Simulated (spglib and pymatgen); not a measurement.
Given:

```xyz
16
Lattice="8.6501 0.0000 0.0000 0.0000 5.1447 0.0000 -5.6346 0.0000 11.9245" Properties=species:S:1:pos:R:3 pbc="T T T"
Cu     5.6181     4.4695     2.9771
Cu    -2.6025     0.6751     8.9474
Cu     0.2148     1.8972     2.9852
Cu     2.8008     3.2475     8.9393
Te     4.2163     2.7032     4.1672
Te    -1.2007     2.4415     7.7572
Te     1.6166     0.1309     1.7950
Te     1.3990     5.0138    10.1295
Te     1.6327     3.6656     4.1489
Te     1.3829     1.4791     7.7756
Te     4.2002     1.0932     1.8134
Te    -1.1846     4.0514    10.1111
I     -1.3924     0.6048     4.6064
I      4.4080     4.5399     7.3180
I      7.2253     3.1771     1.3558
I     -4.2097     1.9676    10.5687
```

Determine the space group and list the independent atoms.

Monoclinic, point group 2/m, Pearson symbol mP16; the primitive cell holds 16 atoms. Sites, in one of the equivalent choices of origin:

Space group P2₁/c (No. 14); a = 8.6501 Å, b = 5.1447 Å, c = 13.1887 Å, α = γ = 90.00°, β = 115.29°

| atom | site | symmetry | x | y | z |
|---|---|---|---|---|---|
| Cu | 4e | 1 | 0.1879 | 0.3688 | 0.2503 |
| Te | 4e | 1 | 0.2849 | 0.0254 | 0.1505 |
| Te | 4e | 1 | 0.5846 | 0.2125 | 0.1521 |
| I | 4e | 1 | 0.0907 | 0.1176 | 0.3863 |

Structure: Materials Project mp-31037, relaxed with DFT. By spglib and pymatgen, symprec 0.01 Å.
